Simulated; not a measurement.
System: chloro(trifluoro)silane, sum formula SiClF3 (charge 0, singlet). 
Coordinates optimised at B3LYP-D3(BJ)/def2-TZVP:
```
Si
F 1 1.5719
F 1 1.5719 2 108.49
F 1 1.5719 2 108.49 3 117.68
Cl 1 2.0098 2 110.43 3 -121.16
```
Charge 0, spin multiplicity 1.

Basis-set convergence of Hartree-Fock and MP2 correlation energies (hartree) with the program. Valence correlation only, unless marked. No spin-orbit coupling. No relativistic terms.

```tsv
basis	functions	E(HF)	E(corr, MP2)
aug-cc-pV(D+d)Z	133	-1047.06100	-0.85104
aug-cc-pV(T+d)Z	248	-1047.18821	-1.07420
aug-cc-pV(Q+d)Z	418	-1047.21927	-1.16088
```

Extrapolating the two largest sets (X = 3 and 4) as X^-3: E(corr) = (64·(-1.16088) - 27·(-1.07420))/37 = -1.2241 Eh, an estimate of the basis-set limit. The largest set recovers 94.8 % of it, the smallest 69.5 %.
